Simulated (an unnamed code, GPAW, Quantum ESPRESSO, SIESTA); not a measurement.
Code comparison for Zn2SeS (P1, 4 atoms in the cell)

Self-consistent single point, at a second geometry (lattice scaled by 0.98). First geometry:

```
Zn2SeS
1.0
    3.90929     0.00000     0.00000
    0.00000     3.90929     0.00000
    0.00000     0.00000     5.52212
Zn Se S
2 1 1
Direct
  0.51062   0.98869   0.75631
  0.99391   0.50904   0.23499
  0.00009   0.99796   0.50170
  0.49538   0.50431   0.00701
```

Shared settings, as the unnamed code writes them: kpoints.mp_grid.grid = 5 5 4; scf.occupations.method = fixed. Potentials and cutoffs stand in the table.

```json
[
 {"code": "SIESTA", "model": "GGA PBEsol, numerical atomic orbitals TZP, PseudoDojo PBEsol standard norm-conserving potentials (rewritten from UPF to PSML)", "ΔF from the first geometry (meV/atom)": "1.5", "pressure (GPa)": "3.08", "largest force (eV/Å)": "0.902", "gap on the mesh (eV)": "1.965", "cutoff": "grid 400 Ry"},
 {"code": "GPAW", "model": "PBEsol, GPAW PAW datasets PBEsol (made by gpaw-setup)", "ΔF from the first geometry (meV/atom)": "10.0", "pressure (GPa)": "3.74", "largest force (eV/Å)": "0.649", "gap on the mesh (eV)": "1.714", "cutoff": "800 eV"},
 {"code": "unnamed code", "model": "PBEsol, PAW files made with PBE", "ΔF from the first geometry (meV/atom)": "9.8", "pressure (GPa)": "3.66", "largest force (eV/Å)": "0.644", "gap on the mesh (eV)": "1.709", "cutoff": "default"},
 {"code": "Quantum ESPRESSO", "model": "PBEsol, GBRV 1.5 ultrasoft (PBESOL) pseudopotentials", "ΔF from the first geometry (meV/atom)": "10.8", "pressure (GPa)": "3.53", "largest force (eV/Å)": "0.648", "gap on the mesh (eV)": "1.708", "cutoff": "50 Ry"}
]
```

Size of the force on each atom (eV/Å): Sizes of forces hide their directions.

```
code                Zn1    Zn2    Se3     S4
----------------  -----  -----  -----  -----
SIESTA            0.902  0.349  0.600  0.666
GPAW              0.649  0.289  0.478  0.558
unnamed           0.644  0.283  0.473  0.553
Quantum ESPRESSO  0.648  0.285  0.476  0.556
```

Gaps are read on the mesh.

The spread over the programs that give each value: ΔF from the first geometry within 9.3 meV/atom; pressure within 0.66 GPa; largest force within 0.258 eV/Å; gap on the mesh within 0.257 eV.

SIESTA uses small atom-centred bases, whose incompleteness enters pressures, forces and empty levels differently from a plane-wave cutoff. The unnamed code's pressure is given at a fixed set of plane waves, as the other plane-wave codes print theirs; with its correction for the finite basis it is 3.73 GPa. In the gap, SIESTA (by 0.256) lies more than 0.12 eV from the median of the plane-wave programs. In the force vectors, SIESTA (by 0.259) lies more than 0.08 eV/Å from the median of the plane-wave programs.

The starting cell comes from a database of computed structures (which also holds hypothetical and non-ambient phases and stackings), without a prior relaxation at this level. Its atoms were displaced at random from the sites of space group no. 115. For this run, on top of that: lattice scaled by 0.98.

Left out of this page: CP2K (unsound by tests on forces, stress, charge or solver warnings).

Keys are those of the unnamed code.
